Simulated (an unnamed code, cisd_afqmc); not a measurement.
Species: C2N2, charge 0, singlet. C2N2 (SMILES C(C#N)#N).
B3LYP-D3(BJ)/def2-TZVP minimum from the unnamed code:
```xyz
4

N      0.0000     0.0000    -1.8403
C      0.0000     0.0000    -0.6880
C      0.0000     0.0000     0.6880
N      0.0000     0.0000     1.8403
```
Charge 0, spin multiplicity 1.

Total energies in cc-pVDZ, 18 correlated electrons, 4 frozen orbitals. Radicals and triplets start from unrestricted determinants; spin-orbit coupling is neglected. Cores are frozen in correlated methods. No relativity. The Monte Carlo rows (phaseless AFQMC, CISD trial, step 0.005/hartree) carry one-sigma bars that omit the constraint's bias. Outlying blocks are dropped, and bars are widened where a walk drifts. Over all cases where full CI ran beside it in this data, AFQMC minus full CI had a median of +0.1 mEh and passed +0.4 mEh in a tenth of the cases. UCISD starts from a broken-symmetry determinant. The restricted determinant of C2N2 (N#CC#N, singlet) is unstable towards broken spin symmetry in at least one set run.

| method | program | energy (Eh) | minus CCSDT(Q) (mEh) |
|---|---|---|---|
| HF | unnamed code | -184.60446 | 587.84 |
| MP2 | unnamed code | -185.15933 | 32.97 |
| CCSD | unnamed code | -185.16239 | 29.91 |
| CCSD(T) | unnamed code | -185.18885 | 3.44 |
| UCCSD(T) | unnamed code | -185.18753 | 4.77 |
| CCSDT(Q) | unnamed code | -185.19230 | 0.00 |
| AFQMC/CISD | cisd_afqmc | -185.1914 ± 0.0003 | 0.9 ± 0.3 |
| AFQMC/UCISD | cisd_afqmc | -185.1909 ± 0.0003 | 1.4 ± 0.3 |

Rough core times of the unnamed code's runs on a shared machine: CCSD(T) under 20 s, UCCSD(T) under 20 s, CCSDT(Q) 40 s.
